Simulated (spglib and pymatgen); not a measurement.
This cell was written in a non-standard basis with a shifted origin.

```cif
data_Ba2O26S8
_chemical_formula_sum 'Ba2 O26 S8'
_space_group_name_H-M_alt 'P 1'
_space_group_IT_number 1
_cell_length_a 9.28538
_cell_length_b 9.57066
_cell_length_c 11.64411
_cell_angle_alpha 40.049
_cell_angle_beta 73.598
_cell_angle_gamma 98.137
loop_
_space_group_symop_operation_xyz
  'x, y, z'
loop_
_atom_site_label
_atom_site_type_symbol
_atom_site_fract_x
_atom_site_fract_y
_atom_site_fract_z
_atom_site_occupancy
Ba1 Ba 0.09850 0.97904 0.59816 1
Ba2 Ba 0.70450 0.69104 0.38616 1
O1 O 0.16050 0.40364 0.46976 1
O2 O 0.19310 0.72704 0.12876 1
O3 O 0.59690 0.70954 0.17876 1
O4 O 0.13930 0.30044 0.20316 1
O5 O 0.78350 0.58274 0.80556 1
O6 O 0.96110 0.55324 0.44316 1
O7 O 0.01950 0.08734 0.17876 1
O8 O 0.35030 0.22244 0.78116 1
O9 O 0.20610 0.96054 0.80556 1
O10 O 0.63810 0.85884 0.51456 1
O11 O 0.64250 0.26644 0.51456 1
O12 O 0.84190 0.11684 0.54116 1
O13 O 0.66370 0.36964 0.78116 1
O14 O 0.75840 0.17714 0.02056 1
O15 O 0.32970 0.50024 0.85556 1
O16 O 0.16490 0.81124 0.46976 1
O17 O 0.47330 0.16984 0.12876 1
O18 O 0.41210 0.95524 0.54116 1
O19 O 0.51080 0.80364 0.77356 1
O20 O 0.01620 0.93614 0.02056 1
O21 O 0.39090 0.71484 0.44316 1
O22 O 0.04460 0.49294 0.96376 1
O23 O 0.29220 0.86644 0.21076 1
O24 O 0.45270 0.44764 0.20316 1
O25 O 0.78680 0.73394 0.96376 1
O26 O 0.60990 0.94304 0.85556 1
S1 S 0.70370 0.34934 0.90136 1
S2 S 0.19010 0.00234 0.90136 1
S3 S 0.67000 0.06224 0.64776 1
S4 S 0.61290 0.66774 0.08296 1
S5 S 0.13300 0.60784 0.33656 1
S6 S 0.09930 0.32074 0.08296 1
S7 S 0.47740 0.79664 0.64776 1
S8 S 0.32560 0.87344 0.33656 1
```

What is the symmetry of this crystal? Give space group, standard cell and sites.

Monoclinic, point group 2/m, Pearson symbol mS72; the primitive cell holds 36 atoms. Sites, in one of the equivalent choices of origin:

Space group C2/c (No. 15); a = 9.285 Å, b = 11.834 Å, c = 9.571 Å, α = 90.00°, β = 98.14°, γ = 90.00°

```
atom  site  symmetry       x       y       z
----  ----  --------  ------  ------  ------
Ba      4e         2  0.0000  0.1970  0.2500
S       8f         1  0.4037  0.1722  0.1172
S       8f         1  0.2432  0.0454  0.5765
O       8f         1  0.2851  0.2255  0.1692
O       8f         1  0.4978  0.2388  0.0462
O       4e         2  0.0000  0.6093  0.2500
O       8f         1  0.3599  0.0683  0.0286
O       8f         1  0.1567  0.3945  0.3236
O       8f         1  0.2113  0.0933  0.4389
O       8f         1  0.1289  0.0142  0.1295
```

The structure is the DFT-relaxed one (GGA, GGA+U or r2SCAN) of Materials Project entry mp-1019557. By spglib and pymatgen, symprec 0.01 Å.
